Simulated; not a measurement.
# Random alloy of the zinc-blende AlAs-InAs line, x = 0.75 (64 atoms): relaxation and levels of theory

Which bonds does the relaxation leave, and how do the Kohn-Sham gap, forces and pressure change with k-mesh and functional?

Calculated with an electronic-structure code: Kohn-Sham DFT, PBE, PAW (set soft_2), plane waves; cutoff 420 eV, Γ point, fermi-dirac smearing of 0.025 eV.

**The cell**

The cell holds 64 atoms: 8 Al, 32 As and 24 In. Its edges and angles: a = 12.150 Å, b = 12.150 Å, c = 12.150 Å, α = 90.0°, β = 90.0°, γ = 90.0°. It derives from AlAs (zinc-blende AlAs-InAs) and InAs, repeated 2×2×2. Zinc-blende AlAs-InAs: 64 atoms, 24 of 32 Al sites given to In at random, cell and internal coordinates interpolated linearly between the end members (Vegard's rule); not relaxed, displaced by a Gaussian of 0.02 Å. Lattice constants are starting values near those of PBE.

Cell and atoms were relaxed with PBE. The walk converged after 7 steps by the program's count, with a largest force component of 0.00757 eV/Å; it began at an r.m.s. force component of 0.43 eV/Å. The edges went from 12.150, 12.150, 12.150 to 12.221, 12.186, 12.191 Å, and the volume from 28.025 to 28.365 Å³ an atom (+1.2 %).

The input of the reference single point:

```yaml
crystal:
  lattice:
    - [12.22073, -0.05385, -0.05155]
    - [-0.05385, 12.18597, -0.05642]
    - [-0.05155, -0.05642, 12.1908]
  atoms:
    - { symbol: Al, position: [0.00485, 0.99976, 0.99933] }
    - { symbol: As, position: [0.12807, 0.1265, 0.11069] }
    - { symbol: In, position: [0.00264, 0.24487, 0.24735] }
    - { symbol: As, position: [0.12856, 0.37557, 0.37446] }
    [... 58 atom lines left out ...]
    - { symbol: In, position: [0.75165, 0.75199, 0.49402] }
    - { symbol: As, position: [0.88314, 0.88099, 0.61846] }
kpoints:
  mp_grid: { grid: [1, 1, 1] }
hamiltonian:
  xc: pbe
scf:
  occupations: { method: fermi_dirac, width: 0.025 }
output:
  forces: true
  stress: true
  populations: true
  dos:
    method: { smearing: { sigma: 0.08 } }
    de: 0.05
    projected: { site_lists: { Al: [Al], As: [As], In: [In] } }
  eigenvalues: true
  write_density: true
  write_potential: true
  volumetric_format: npy
```

**Bonds after relaxation**

Bonds by pair of elements; cutoffs follow the first minimum of g(r), held within bounds set by covalent radii, and pairs that aren't listed don't count as bonded:

| pair A-B | cutoff (Å) | bonds | mean length (Å) | spread (Å) | shortest (Å) | B about A | A about B |
| --- | --- | --- | --- | --- | --- | --- | --- |
| As-In | 3.12 | 96 | 2.69 | 0.013 | 2.65 | 3 | 4 |
| As-Al | 2.93 | 32 | 2.52 | 0.013 | 2.50 | 1 | 4 |

How many atoms have how many bonded neighbours:

| element | mean | 4 |
| --- | --- | --- |
| Al | 4 | 8 |
| As | 4 | 32 |
| In | 4 | 24 |

**Levels of theory**

Single points at the relaxed geometry:

| functional | k-mesh | Kohn-Sham gap (eV) | pressure (GPa) | r.m.s. force component (eV/Å) | SCF cycles | time |
| --- | --- | --- | --- | --- | --- | --- |
| PBE | 1×1×1 | 0.114 † | 0.00 | 0.003 | 8 | 21 s |
| PBE | 2×2×2 | 0.142 | -0.81 | 0.056 | 9 | 3.8 min |
| HSE06 | 1×1×1 | 0.539 | -2.85 | 0.081 | 34 | 8.1 min |
| r2SCAN | 1×1×1 | 0.233 | -2.85 | 0.073 | 9 | 55 s |
| PBEsol | 1×1×1 | 0.112 † | -2.28 | 0.030 | 9 | 23 s |

The gap is that between the highest filled and lowest empty Kohn-Sham level on the run's k-points; † or a dash marks runs with no clear gap, where levels at the Fermi energy are far from full or empty or nearly touch. Cutoffs: 420 eV for PBE, HSE06 and PBEsol; 500 eV for r2SCAN. Times come from shared hosts and are rough.

**Findings**

HSE06 gives a gap of 0.54 eV where PBE on the same mesh shows no clear gap. Against the reference the pressure changes with HSE06 by -2.8 GPa, r2SCAN by -2.9 GPa and PBEsol by -2.3 GPa; a negative change means a smaller volume than PBE would take. The denser mesh moves the energy by -66.2 meV/atom and the pressure by -0.81 GPa, so the reference mesh, on which the relaxation ran, isn't converged. On it the r.m.s. force component is 0.056 eV/Å against 0.003, so the geometry is at rest on the reference mesh alone.

Limits: All single points share the geometry relaxed with PBE. One random arrangement of the atoms on their sites. In some runs the program notes that it cut back its work space to fit the memory limit, the band table was not solved further than the SCF left it, the gap was narrow in the semilocal warm-up, the exchange threshold is loose for the stress and the SCF threshold is loose for the stress. Further notices: product built on unsolved table.

Wall times in the study that this comes from, which may hold more runs than are used here (AlIn3As4, 64 atoms), all on 4 threads of Intel Xeon Platinum 8488C (Sapphire Rapids), shared host:

| run | level | k-mesh | cutoff | wall time |
| --- | --- | --- | --- | --- |
| SCF | PBE | 1×1×1 | 420 eV | 18 s |
| cell relaxation | PBE | 1×1×1 | 420 eV | 1.9 min |
| SCF and DOS | PBE | 1×1×1 | 420 eV | 21 s |
| SCF and DOS | PBE | 2×2×2 | 420 eV | 3.8 min |
| SCF and DOS | HSE06 | 1×1×1 | 420 eV | 8.1 min |
| SCF and DOS | r2SCAN | 1×1×1 | 500 eV | 55 s |
| SCF and DOS | PBEsol | 1×1×1 | 420 eV | 23 s |

[Logs are printed without paths, hosts, clocks, repeated set-up lines and the standing remarks that a program may print on its own settings, such as how far it seeks lower states.]

[Hosts, paths, dates, database ids (printed as entryN), source tags and the programs' standing remarks are cut or masked in the printed files.]
